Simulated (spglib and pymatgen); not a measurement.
# BaH$_{5}$BrO$_{3}$ in P4/nmm

Space group P4/nmm, origin choice 1 (No. 129); a = 4.6454 Å, b = 4.6454 Å, c = 11.8776 Å, α = 90.00°, β = 90.00°, γ = 90.00°

```csv
atom,site,symmetry,x,y,z
Ba,2c,4mm,0.5000,0.0000,0.1880
H,8i,.m.,0.0000,0.1793,0.3728
H,2c,4mm,0.5000,0.0000,0.4899
Br,2c,4mm,0.0000,0.5000,0.0947
O,4f,2mm.,0.0000,0.0000,0.3233
O,2c,4mm,0.0000,0.5000,0.4283
```

How many optical modes are there at Γ, of which symmetry, and which show in IR and Raman spectra?

Point group 4/mmm, 20 atoms in the primitive cell, 60 modes. Γ = 7A1g + A2g + 3B1g + B2g + 9Eg + A1u + 7A2u + B1u + 3B2u + 9Eu. Acoustic: A2u + Eu. IR active: 6A2u + 8Eu. Raman active: 7A1g + 3B1g + B2g + 9Eg. Silent: A2g + A1u + B1u + 3B2u. (Labels as in phonopy's character tables, standard setting.)

Can this crystal be polar, piezoelectric or chiral, and how many independent tensor components has it?


* **Point group**: 4/mmm
* **Centre of inversion**: yes
* **Chiral (Sohncke) group**: no
* **Spontaneous polarisation**: forbidden
* **Dielectric tensor**: 2 independent; non-zero ε11, ε22, ε33
* **Piezoelectric tensor**: all zero
* **Elastic tensor**: 6 independent; non-zero C11, C12, C13, C22, C23, C33, C44, C55, C66

(Cartesian frame: a along x, b in the xy plane; Voigt indices.)

Coordinates from mp-642844 of the Materials Project (computed, not measured). Analysis: spglib and pymatgen, 0.01 Å.
